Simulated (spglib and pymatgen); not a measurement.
A powder of Ho₂SeO₂ is trigonal.

Simulated powder pattern, Cu Kα, λ = 1.54184 Å (kinematic, ideal powder, no thermal factors, no anomalous dispersion; the 18 strongest lines at most, above 1 %, up to 2θ = 90°):

| 2θ (°) | I/Imax (%) |
|---|---|
| 26.37 | 12 |
| 27.09 | 8.2 |
| 30.20 | 100 |
| 38.17 | 41 |
| 40.02 | 11 |
| 47.87 | 33 |
| 49.00 | 16 |
| 55.48 | 9.6 |
| 57.65 | 17 |
| 61.71 | 9.8 |
| 62.80 | 9.7 |
| 64.11 | 16 |
| 70.92 | 5.3 |
| 76.13 | 5.3 |
| 78.12 | 14 |
| 81.67 | 4.5 |
| 82.65 | 9.2 |
| 89.28 | 5.6 |

Index the lines and give the lattice centring and cell parameters.

Centring P, a = 3.8005 Å, b = 3.8005 Å, c = 6.7589 Å, α = 90.00°, β = 90.00°, γ = 120.00°. Lines: 26.37° (0002), 27.09° (1 0 -1 0), 30.20° (0 1 -1 1)+(1 0 -1 1), 38.17° (1 0 -1 2)+(0 1 -1 2), 40.02° (0003), 47.87° (1 1 -2 0), 49.00° (0 1 -1 3)+(1 0 -1 3), 55.48° (1 1 -2 2), 57.65° (2 0 -2 1)+(0 2 -2 1), 61.71° (0 1 -1 4)+(1 0 -1 4), 62.80° (0 2 -2 2)+(2 0 -2 2), 64.11° (1 1 -2 3), 70.92° (2 0 -2 3)+(0 2 -2 3), 76.13° (0 1 -1 5)+(1 0 -1 5), 78.12° (1 2 -3 1)+(2 1 -3 1), 81.67° (2 0 -2 4)+(0 2 -2 4), 82.65° (2 1 -3 2)+(1 2 -3 2), 89.28° (3 0 -3 0). The structure behind the pattern has space group P-3m1 (No. 164); the lines alone need not fix it.

The structure is the DFT-relaxed one (GGA, GGA+U or r2SCAN) of Materials Project entry mp-13974. Worked out with spglib and pymatgen to 0.01 Å.
